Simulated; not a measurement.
Output of an unnamed-code run (abridged):

```
WARN dft: RAYON_NUM_THREADS=1 ignored (pool sized by the plan → 1); use --threads N
Pseudopotentials: kind: paw
Pseudopotential: Ti, paw, valence charge 12
Pseudopotential: Al, paw, valence charge 3
Pseudopotential: N, paw, valence charge 5
Crystal: 12 atoms, lattice volume = 127.753 Å³
Basis set: ecut = 420 eV, 2469 PW (Γ), exchange–correlation on 40×40×240 points (8 copies of the dense FFT grid, shifted against one another)
Bands: 61, of which v1, the nominal top of the filled ones, is band 49 counted from 1 (48 counted from 0)
Symmetry: 1 space group operations
Space group: P1 (ITA 1), of the structure as read, at distance tolerance 5.0e-5 Å
k-points: 50 of 98 (time reversal used)
Initial density: superposition of atomic densities (neutral atoms: chi_scale 0, normalization atom), corrected by the library's trained network
Initial wavefunctions: pseudopotential atomic-orbital guess
Eigensolver: davidson
Functional: x = pbe(κ = 0.804, μ = 0.2195149727645171), c = pbe(β = 0.06672455060314922)
SCF iter   1: F=—  HF=-17623.660015 eV  |F-HF|=—  |Δ(HF+E_count)|=         —  Δρ=6.94e-3  dr2=4.90e-1  ethr=1.77e-3  ⟨swp⟩=4.2  Hψ=11436  notcnv=0
all-band conjugate gradients solve this SCF's bands
preconditioner: auto → Kerker (q_TF=auto, 2.610 Å⁻¹)
SCF iter   2: F=—  HF=-17623.636476 eV  |F-HF|=—  |Δ(HF+E_count)|=   2.35e-2  Δρ=4.05e-3  dr2=2.20e-1  ethr=5.00e-4  ⟨swp⟩=1.0  Hψ=3550  notcnv=0
SCF iter   3: F=—  HF=-17623.617964 eV  |F-HF|=—  |Δ(HF+E_count)|=   1.85e-2  Δρ=1.16e-3  dr2=3.31e-3  ethr=2.24e-4  ⟨swp⟩=2.0  Hψ=3204  notcnv=0
SCF iter   4: F=—  HF=-17623.617352 eV  |F-HF|=—  |Δ(HF+E_count)|=   6.12e-4  Δρ=4.31e-4  dr2=7.07e-4  ethr=3.38e-6  ⟨swp⟩=2.0  Hψ=4061  notcnv=0
SCF iter   5: F=—  HF=-17623.617254 eV  |F-HF|=—  |Δ(HF+E_count)|=   9.76e-5  Δρ=1.13e-4  dr2=4.14e-5  ethr=7.21e-7  ⟨swp⟩=2.0  Hψ=4013  notcnv=0
SCF iter   6: F=—  HF=-17623.617078 eV  |F-HF|=—  |Δ(HF+E_count)|=   1.77e-4  Δρ=3.17e-5  dr2=1.79e-6  ethr=4.22e-8  ⟨swp⟩=2.0  Hψ=3819  notcnv=0
SCF iter   7: F=—  HF=-17623.617078 eV  |F-HF|=—  |Δ(HF+E_count)|=   1.02e-7  Δρ=7.27e-6  dr2=1.69e-7  ethr=1.83e-9  ⟨swp⟩=2.4  Hψ=3996  notcnv=0
SCF iter   8: F=-17623.617078 eV  HF=-17623.617078 eV  |F-HF|=2.45e-8  |Δ(HF+E_count)|=   1.69e-8  Δρ=2.43e-6  dr2=2.61e-8  ethr=1.02e-10  ⟨swp⟩=10.2  Hψ=11191  notcnv=0
SCF 1 converged in 8 iterations: F = -17623.617078 eV  dr2 = 2.61e-8
SCF converged after 8 iterations
Free energy (F): -17623.617078 eV
Harris-Foulkes:  -17623.617078 eV  (|F-HF|=2.45e-8)
Internal energy: -17623.457478 eV  (E = F + TS)
E sigma→0 (E₀):  -17623.537278 eV
Entropy (-TS):   -0.159600 eV (-13.300 meV/atom)
Fermi energy:    15.888807 eV
--- Per-component energies (eV) ---
  E_band       = -628.827098
  E_kinetic    = 2254.282508
  E_local      = -7838.064688  (includes V_loc(G=0)·N_el)
  E_nonlocal   = 246.985810
  E_hartree    = 3471.953235
  E_xc         = -925.290520
  E_vxc        = -1123.307559  (∫ρ·V_xc dr)
  E_paw        = -7732.626953  (= ΣΔE_a)
  E_vpaw       = -1112.629067  (= ΣTr[D̂ρ^β])
  E_aug_tail   = 0.001142  (compensation charges beyond the density's cutoff)
  E_ewald      = -7100.698012
  E_smearing   = -0.159600  (= −TS)
  E_closure    = 0.000000  (closes the sum)
  Σ components = -17623.617078   (vs F -17623.617078, Δ=0.00e0)
--- Forces (eV/Å), atoms counted from 1 ---
  atom   1  Ti    -0.35033122    -0.31159763    -0.63033187
  atom   2  Ti    -0.07251983     0.34653245    -0.21106457
  atom   3  Ti     0.34976224     0.35622812     0.08224858
  atom   4  Ti    -0.35952943     0.29256599     0.09947459
  atom   5  Ti     0.46470720    -0.38922303     0.67186861
  atom   6  Ti    -0.22693128     0.05692714     0.54714387
  atom   7  Al     0.16640098     0.06054371    -0.36510412
  atom   8  Al    -0.02579048     0.02424093    -0.36722674
  atom   9  N      0.51084727    -0.34732139    -1.10872214
  atom  10  N     -0.19033813    -0.37273339    -0.48542280
  atom  11  N     -0.11431143    -0.39061968     1.10223764
  atom  12  N     -0.15196695     0.67445718     0.66485608
  max |Σ_I F_I| component: 4.29e-5 eV/Å
--- Stress (GPa, compression-positive) ---
       21.920779       0.229567       0.042996
        0.229567      21.673107       0.205684
        0.042996       0.205684      38.930583
  P = ⅓ Tr σ = 27.5082 GPa (275.082 kbar)
  The stress holds the Pulay correction. Without it, at fixed plane waves, as pw.x and ABINIT print it: P = 27.2006 GPa
--- Band table (eV; the first three rows and the last of 50) ---
  k-point 0: bands = ["-41.6019", "-41.5922", "-40.8639", "-40.8495", "-40.8473", "-40.8374", "-18.1734", "-18.1694", "-17.6546", "-17.6514", "-17.6439", "-17.6347", "-17.3030", "-17.2864", "-17.1404", "-17.1206", "-16.9407", "-16.9258", "-16.9228", [...]
  k-point 1: bands = ["-41.6019", "-41.5922", "-40.8639", "-40.8495", "-40.8472", "-40.8374", "-18.1732", "-18.1696", "-17.6546", "-17.6514", "-17.6439", "-17.6347", "-17.2985", "-17.2915", "-17.1375", "-17.1229", "-16.9407", "-16.9258", "-16.9228", [...]
  k-point 2: bands = ["-41.5857", "-41.5756", "-40.8488", "-40.8344", "-40.8325", "-40.8230", "-18.1342", "-18.1319", "-17.7914", "-17.7766", "-17.6758", "-17.6611", "-17.2637", "-17.2476", "-17.1423", "-17.1251", "-17.0448", "-17.0185", "-17.0103", [...]
  k-point 49: bands = ["-41.5264", "-41.5153", "-40.7937", "-40.7792", "-40.7778", "-40.7690", "-18.1488", "-18.1482", "-18.0010", "-18.0004", "-17.8326", "-17.8229", "-17.3973", "-17.3820", "-17.3284", "-17.3132", "-17.1660", "-17.1567", [...]
```

The structure:

```xyz
12
Lattice="2.9474 0.0000 0.0000 -1.4737 2.5525 0.0000 0.0000 0.0000 16.9810" Properties=species:S:1:pos:R:3 pbc="T T T"
Ti     0.0252     0.0189     0.0261
Ti     0.0095    -0.0112     8.4905
Ti    -0.0207     1.6860     2.2734
Ti     1.4872     0.8299    10.7689
Ti     1.4321     0.8660    14.6960
Ti     0.0317     1.7107     6.1872
Al    -0.0211    -0.0083     4.2481
Al    -0.0097    -0.0083    12.7549
N     -0.0169     1.7060     9.7300
N      1.4816     0.8702     1.2130
N      1.4999     0.8726     7.2376
N     -0.0039     1.6776    15.7696
```

Question: Write an input that gives this output.

Answer: Other spellings and defaults could give the same log, and not every line can be read from it. The input that was run (DFT, PBE, plane waves, default PAW files):

Input for the unnamed code:
```yaml
# Ti3AlN2
crystal:
  lattice:
    - [2.94740300, 0.00000000, 0.00000000]
    - [-1.47370100, 2.55252600, 0.00000000]
    - [0.00000000, 0.00000000, 16.98096100]
  atoms:
    - { symbol: Ti, position_ang: [0.02522535, 0.01888614, 0.02608276] }
    - { symbol: Ti, position_ang: [0.00946558, -0.01115709, 8.49046352] }
    - { symbol: Ti, position_ang: [-0.02071402, 1.68599958, 2.27339408] }
    - { symbol: Ti, position_ang: [1.48717277, 0.82993086, 10.76888396] }
    - { symbol: Ti, position_ang: [1.43211234, 0.86601847, 14.69603685] }
    - { symbol: Ti, position_ang: [0.03174976, 1.71065698, 6.18719993] }
    - { symbol: Al, position_ang: [-0.02106656, -0.00831358, 4.24814399] }
    - { symbol: Al, position_ang: [-0.00970433, -0.00825742, 12.75489225] }
    - { symbol: N, position_ang: [-0.01692218, 1.70599862, 9.72997179] }
    - { symbol: N, position_ang: [1.48155208, 0.87015356, 1.21298401] }
    - { symbol: N, position_ang: [1.49987314, 0.87257336, 7.23762520] }
    - { symbol: N, position_ang: [-0.00393593, 1.67761453, 15.76962415] }
basis:
  ecutwfc: 420.0
kpoints:
  mp_grid: { grid: [7, 7, 2] }
hamiltonian:
  xc: pbe
  pseudopotentials: { kind: paw }
scf:
  occupations: { method: gaussian, width: 0.272 }
output:
  forces: true
  eigenvalues: true
  stress: true
```

The starting cell was generated: these elements placed on a structure prototype, without a prior relaxation; it need not be a known phase or ordering of this composition. Its atoms were displaced at random. Spin polarisation is off, so a magnetic state, if there is one, cannot be reached. With a pressure of about 28 GPa the cell is away from its equilibrium volume at this level. Forces in this geometry exceed 1 eV/Å. The unnamed code's pressure includes its estimate of the finite-basis (Pulay) stress.

The unnamed code is a quantum-chemistry and plane-wave program.
